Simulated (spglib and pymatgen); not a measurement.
Space group P4/nmm, origin choice 1 (No. 129); a = 3.954 Å, b = 3.954 Å, c = 14.051 Å, α = 90.00°, β = 90.00°, γ = 90.00°

```tsv
atom	site	symmetry	x	y	z
Bi	2c	4mm	0.5000	0.0000	0.1335
Bi	2c	4mm	0.0000	0.5000	0.4109
S	2c	4mm	0.0000	0.5000	0.1057
S	2c	4mm	0.5000	0.0000	0.3125
O	2b	-4m2	0.5000	0.5000	0.5000
```

### Question
Which lines does a powder of this crystal give with Cu Kα radiation (λ = 1.54184 Å)?

### Answer
Simulated powder pattern, Cu Kα, λ = 1.54184 Å (kinematic, ideal powder, no thermal factors, no anomalous dispersion; the 30 strongest lines at most, above 1 %, up to 2θ = 90°):

```
2θ (°)   d (Å)  I/Imax (%)       hkl
------  ------  ----------  --------
6.29    14.051         8.2     (001)
12.60    7.025         5.6     (002)
18.95    4.684         9.9     (003)
25.36    3.513          28     (004)
25.86    3.446         100     (102)
29.57    3.021          11     (103)
32.01    2.796          57     (110)
34.14    2.626         8.3     (104)
37.46    2.401         4.4     (113)
39.33    2.291          20     (105)
41.27    2.188          38     (114)
44.99    2.015          12     (106)
45.17    2.007         5.8     (007)
45.90    1.977          24     (200)
53.16    1.723          16     (204)
53.43    1.715          30     (212)
56.43    1.631          14     (117)
58.43    1.579         3.6     (214)
62.01    1.497          11     (215)
64.13    1.452          11     (109)
66.23    1.411         8.0     (216)
66.37    1.409         7.7     (207)
66.93    1.398         7.9     (220)
72.81    1.299         6.3     (224)
73.04    1.295         6.2     (302)
76.13    1.250          10     (310)
81.75    1.178          11     (314)
82.40    1.170          11     (219)
83.14    1.162         6.5  (1 1 11)
84.45    1.147         4.2     (227)
```

The structure is the DFT-relaxed one (GGA, GGA+U or r2SCAN) of Materials Project entry mp-1078366. By spglib and pymatgen, symprec 0.01 Å.
